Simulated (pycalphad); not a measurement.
## Phase fractions of Zr-14.2Sn (at.%)

Computed with pycalphad from the COST 507 light-alloy database (1999), at 1 atm. The database dates from 1999; later assessments differ in places, in temperatures and in the compounds included. Amounts are mole fractions of atoms. Diffusion is slow at the low end, where real alloys seldom reach equilibrium.

| T (K) | liquid | bcc | SN3ZR5 | SNZR4 | hcp |
|---|---|---|---|---|---|
| 1920 | 1.000 | - | - | - | - |
| 1840 | - | 1.000 | - | - | - |
| 1760 | - | 0.979 | 0.021 | - | - |
| 1680 | - | 0.926 | 0.074 | - | - |
| 1600 | - | 0.879 | 0.121 | - | - |
| 1520 | - | 0.516 | - | 0.484 | - |
| 1440 | - | 0.440 | - | 0.560 | - |
| 1360 | - | 0.389 | - | 0.611 | - |
| 1280 | - | 0.353 | - | 0.647 | - |
| 1200 | - | - | - | 0.615 | 0.385 |
| 1120 | - | - | - | 0.648 | 0.352 |
| 1040 | - | - | - | 0.673 | 0.327 |
| 960 | - | - | - | 0.691 | 0.309 |
| 880 | - | - | - | 0.701 | 0.299 |
| 800 | - | - | - | 0.706 | 0.294 |
| 720 | - | - | - | 0.709 | 0.291 |
| 640 | - | - | - | 0.710 | 0.290 |
| 560 | - | - | - | 0.710 | 0.290 |

Database names, with the compositions (at.%) that they take in these runs: SN3ZR5: Zr 62 Sn 38; SNZR4: Zr 80 Sn 20.
